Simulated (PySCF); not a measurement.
Gas-phase reaction: 2 AlCl₂ + H₂ → 2 AlHCl₂

Method: PySCF energies plus ideal-gas RRHO corrections (1 bar). † marks an energy on the PBE0/def2-TZVP geometry and frequencies; other levels use their own. MP2 freezes the core. 6-31G* has spherical d functions here. Open shells (unrestricted): AlCl₂ (multiplicity 2); the rest are closed-shell singlets. AlHCl₂: computed as isolated molecules; such fragments, hydroxides, amides, oligomers or adducts are transient or little studied in the gas. MP2 isn't extrapolated to the basis-set limit.

| level | ΔH°(298 K), kJ |
|---|---|
| HF/6-31G* | … |
| M06-2X/def2-TZVP† | -237 |
| MP2/def2-SVP† | … |
| MP2/def2-TZVPP† | -263 |
| PBE/def2-TZVP† | -234 |
| PBE0/def2-SVP† | … |
| PBE0/def2-TZVP | … |
| ωB97M-V/def2-TZVP† | -283 |

**Question.** Fill in the missing entries.

**Answer.** 
- HF/6-31G*, ΔH°(298 K), kJ: -214
- MP2/def2-SVP†, ΔH°(298 K), kJ: -274
- PBE0/def2-SVP†, ΔH°(298 K), kJ: -263
- PBE0/def2-TZVP, ΔH°(298 K), kJ: -247
